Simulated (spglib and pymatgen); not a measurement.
## K2SnO3 in Pnma

Space group Pnma (No. 62); a = 5.768 Å, b = 10.337 Å, c = 7.033 Å, α = 90.00°, β = 90.00°, γ = 90.00°

```csv
atom,site,symmetry,x,y,z
K,8d,1,0.2341,0.0876,0.8872
Sn,4c,.m.,0.2699,0.2500,0.3405
O,8d,1,0.0088,0.1203,0.2744
O,4c,.m.,0.1562,0.7500,0.1090
```

**Question.** Describe the stacking of atomic layers parallel to (010) and the surface mesh of an ideal cut.

**Answer.** Surface mesh 5.768 Å × 7.033 Å, angle 90.0°, area 40.57 Å². The stacking repeats (up to a lateral shift) every 10.337 Å. Layers (atoms within 0.1 Å grouped), per mesh:

| layer | height (Å) | atoms | formal charge | gap to next (Å) |
|---|---|---|---|---|
| 1 | 0.00 | K2 | +2 | 0.34 |
| 2 | 0.34 | O2 | -4 | 1.34 |
| 3 | 1.68 | O2 Sn2 | +4 | 1.34 |
| 4 | 3.02 | O2 | -4 | 0.34 |
| 5 | 3.36 | K2 | +2 | 1.81 |
| 6 | 5.17 | K2 | +2 | 0.34 |
| 7 | 5.51 | O2 | -4 | 1.34 |
| 8 | 6.85 | O2 Sn2 | +4 | 1.34 |
| 9 | 8.19 | O2 | -4 | 0.34 |
| 10 | 8.53 | K2 | +2 | 1.81 |

With formal charges K +1, Sn +4, O -2: the layers are charged, but a repeat unit that starts at layer 1 has no dipole, Tasker type II (non-polar for that cut).

Coordinates from mp-17730 of the Materials Project (computed, not measured). Worked out with spglib and pymatgen to 0.01 Å.
